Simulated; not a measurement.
Input for C4H4OSi, SMILES C#C[SiH](C#C)O, PBE/def2-SVPD. The structure is a stationary point at TPSSh-D3(BJ)/def2-SVP. The structure was generated by enumeration, and PubChem lists no compound with its InChIKey, so it may never have been made. The values are those of a single conformer.

Input for the program:
```yaml
crystal:
  periodic: [false, false, false]
  atoms:
    - {symbol: Si, position_ang: [-0.43049111, -0.47585367, -0.00000000]}
    - {symbol: O, position_ang: [0.42718024, -1.90155255, -0.00000001]}
    - {symbol: C, position_ang: [-0.04120684, 0.54201094, 1.47860386]}
    - {symbol: C, position_ang: [0.22188351, 1.20649219, 2.46793733]}
    - {symbol: C, position_ang: [-0.04120685, 0.54201095, -1.47860385]}
    - {symbol: C, position_ang: [0.22188351, 1.20649221, -2.46793733]}
    - {symbol: H, position_ang: [-1.85215060, -0.86929231, -0.00000001]}
    - {symbol: H, position_ang: [1.39193673, -1.82537875, -0.00000000]}
    - {symbol: H, position_ang: [0.45076378, 1.79350257, 3.33879676]}
    - {symbol: H, position_ang: [0.45076378, 1.79350259, -3.33879674]}
basis:
  gaussian:
    orbitals: def2-SVPD
hamiltonian:
  xc: {name: PBE}
```

Output:

```
WARN dft: RAYON_NUM_THREADS=1 ignored (pool sized by the plan → 1); use --threads N
Functional definition: PBE
integrals: 0.09 GiB planned
1345 factors; their error is unknown
mean field: 0.60 GiB planned
mean field evaluation 1: about -14102.9560 eV, gradient 7.8e1 eV
mean field evaluation 2: about -14072.4992 eV, gradient 1.4e2 eV
mean field evaluation 4: about -14116.8021 eV, gradient 8.2e0 eV
mean field evaluation 8: about -14116.9738 eV, gradient 2.7e-1 eV
mean field evaluation 16: about -14116.9224 eV, gradient 5.6e-4 eV
mean field -14116.92243406 eV, -518.7873306581 hartree, gradient 4.6e-5 eV, S^2 0.000000; 0 other end points of the search recorded, 0 dependent functions left out
reference -14116.92248536 eV, -518.7873325434 hartree; 25, 25 occupied and 134, 134 virtual orbitals, 1345 factors
Total energy: -14116.92248536 eV, -518.7873325434 hartree
```

The calculation finished and met its thresholds.

Cost: roughly 4 core-seconds.
